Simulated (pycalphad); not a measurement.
# Phase fractions of Zn-17.62Al (at.%)

Source of the numbers: pycalphad with the COST 507 light-alloy database (1999); pressure 1 atm. The data set is of 1999 and partly superseded. Amounts are mole fractions of atoms.

```csv
T (K),liquid,fcc,hcp (Zn)
690,1.000,-,-
650,-,(withheld),(withheld)
610,-,(withheld),(withheld)
570,-,0.431,0.569
530,-,0.186,0.814
490,-,0.182,0.818
450,-,0.181,0.819
410,-,0.179,0.821
370,-,0.178,0.822
```

**Question.** Complete the blanks.

**Answer.** 
- 650, fcc: 0.489
- 650, hcp (Zn): 0.511
- 610, fcc: 0.464
- 610, hcp (Zn): 0.536
